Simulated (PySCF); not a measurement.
Gas-phase reaction: SnH2 + 4 HCl ⇌ SnCl4 + 6 H

Method: PySCF energies plus ideal-gas RRHO corrections (1 bar). † marks an energy on the PBE0/def2-TZVP geometry and frequencies. MP2 and CCSD(T) freeze the core. Open shells (unrestricted): H (multiplicity 2); the rest are closed-shell singlets. Sn: scalar-relativistic def2 core potential, no spin-orbit coupling. SnH2: computed as isolated molecules; such fragments, hydroxides, amides, oligomers or adducts are transient or little studied in the gas. MP2 isn't extrapolated to the basis-set limit; its ΔH°(298 K) is 803.9 kJ in def2-SVP and 857.5 kJ in def2-TZVPP. CCSD(T) isn't extrapolated to the basis-set limit; its ΔH°(298 K) is 910.2 kJ in def2-SVP and 953.5 kJ in def2-TZVPP. The harmonic model lacks anharmonicity and excited electronic states, which grow with temperature; levels with a mode under 35 cm⁻¹ are left out. Soft modes under 120 cm⁻¹ make the harmonic entropy rough for SnCl4.

```csv
level,"ΔE electronic, kJ","ΔH°(298 K), kJ","ΔS°(298 K), J/K","ΔG°(1000 K), kJ"
BLYP/def2-TZVP†,1052,982,80,867
CCSD(T)/def2-SVP†,980,910,80,795
CCSD(T)/def2-TZVPP†,1023,954,80,839
HF/def2-TZVP†,716,647,80,532
MP2/def2-SVP†,873,804,80,689
MP2/def2-TZVPP†,927,857,80,743
ωB97M-V/def2-TZVP†,994,925,80,810
```
ΔH° is lowest at HF/def2-TZVP† and highest at BLYP/def2-TZVP†. No reference value is set beside these.
